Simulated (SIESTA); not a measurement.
SIESTA 5.4.2, DFT, PBE, numerical atomic orbitals DZP, PseudoDojo PBE standard norm-conserving (rewritten from UPF to PSML): MoSeS, atoms displaced (from the phase in space group 164, mp-1221404) (S2Se2Mo2), 6 atoms, spin-polarised from a ferromagnetic start (2 μB on Mo), ending non-magnetic. Basis and mesh were picked for this test and aren't claimed converged.

| Item | Result |
|---|---|
| cell | 3.25, 3.25, 13.62 Å; 90, 90, 120° |
| distance to the nearest atom | 2.34 to 2.51 Å |
| task | scf |
| k mesh | 6×6×2 |
| PAO.BasisSize | DZP |
| PAO.EnergyShift | 0.01 Ry |
| MeshCutoff | 300 Ry |
| ElectronicTemperature | 300 K |
| MaxSCFIterations | 200 |
| SCF.Mixer.Method | Pulay |
| SCF.Mixer.Weight | 0.25 |
| SCF.Mixer.History | 6 |
| Spin | polarized |
| Diag.ParallelOverK | true |
| SolutionMethod | diagon (default) |
| Diag.Algorithm | Divide-and-Conquer (default) |
| SCF.Mix | Hamiltonian (default) |
| SCF.Mixer.Variant | stable (default) |
| k-points (for each spin) | 46 |
| basis orbitals | 100 |
| electrons | 72 |
| real-space mesh | 30×30×144 |

```xyz
6
Lattice="3.2525 0.0000 0.0000 -1.6263 2.8168 0.0000 0.0000 0.0000 13.6173" Properties=species:S:1:pos:R:3 pbc="T T T"
S     -0.0075     1.8778     5.0251
S      1.6727     0.9060     8.6200
Se     1.6369     0.9793    11.7804
Se     0.0440     1.8270     1.8512
Mo     1.6168     2.7965     3.5023
Mo     0.0055     0.0206    10.0909
```
Starting moments (μB, in the order of the record's atoms S S Se Se Mo Mo): 0.0 0.0 0.0 0.0 2.0 2.0.

The reference run has SCF.DM.Tolerance = 1e-06, SCF.H.Tolerance = 1e-05 eV; it is not itself proven converged. Each setting ran once; only counts and results are compared.

Settings tried, all else as in the reference:
- SCF.DM.Tolerance = 0.01, SCF.H.Tolerance = 0.1 eV
- SCF.DM.Tolerance = 0.001, SCF.H.Tolerance = 0.01 eV
- SCF.DM.Tolerance = 0.0001, SCF.H.Tolerance = 0.001 eV (default)

### Question
Sort the settings: which keep to the reference within 0.10 meV/atom in energy, 1.0 meV/Å in forces (largest component), 0.0050 GPa in pressure, 0.0020 μB in site moments, and which don't?

### Answer
Within it: SCF.DM.Tolerance = 0.0001, SCF.H.Tolerance = 0.001 eV (default). Outside: SCF.DM.Tolerance = 0.001, SCF.H.Tolerance = 0.01 eV; SCF.DM.Tolerance = 0.01, SCF.H.Tolerance = 0.1 eV.

```
setting                                                          SCF iterations  energy against the reference  difference in forces (largest component)  difference in pressure  difference in site moments
---------------------------------------------------------------  --------------  ----------------------------  ----------------------------------------  ----------------------  --------------------------
the reference                                                                24                             —                                         —                       —                           —
SCF.DM.Tolerance = 0.0001, SCF.H.Tolerance = 0.001 eV (default)              16          under 0.001 meV/atom                                0.11 meV/Å         under 0.001 GPa              under 0.001 μB
SCF.DM.Tolerance = 0.001, SCF.H.Tolerance = 0.01 eV                          12              +0.0085 meV/atom                                 1.4 meV/Å              0.0027 GPa                   0.0073 μB
SCF.DM.Tolerance = 0.01, SCF.H.Tolerance = 0.1 eV                             8                +0.54 meV/atom                                  12 meV/Å              0.0022 GPa                    0.062 μB
```

Total energies are compared; such shifts often cancel in part in energy differences. The tolerance is a choice made for this comparison.
